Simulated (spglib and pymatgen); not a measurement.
Film: Ba2In, Pnma (No. 62), a = 8.1585 Å, b = 5.9577 Å, c = 11.0658 Å, α = β = γ = 90.00°.

Substrate: AlN, P6₃mc (No. 186), a = b = 3.1286 Å, c = 5.0170 Å, α = β = 90.00°, γ = 120.00°; face (100).

### Question
How well do low-index faces of Ba2In match AlN (100)? Give a small common cell within about 3 % in length and 1 % in angle.

### Answer
This is not unique; one that fits is lattice matching after Zur and McGill, cells up to 250 Å², about 3 % in length and 1 % in angle, strain as put on the film; geometry alone, chemistry at the interface ignored.

```
film face  film meshes  substrate meshes  area (Å²)  side 1 (Å)  side 2 (Å)  angle (°)  strain 1 (%)  strain 2 (%)
---------  -----------  ----------------  ---------  ----------  ----------  ---------  ------------  ------------
(100)             none                 –          –           –           –          –             –             –
(010)             none                 –          –           –           –          –             –             –
(001)             none                 –          –           –           –          –             –             –
(110)                2                14      219.7       10.03       21.90       90.0          -0.7          -1.0
```

AlN: Coordinates from mp-661 of the Materials Project (computed, not measured).

The structure is the DFT-relaxed one (GGA, GGA+U or r2SCAN) of Materials Project entry mp-1102396. Analysis: spglib and pymatgen, 0.01 Å.
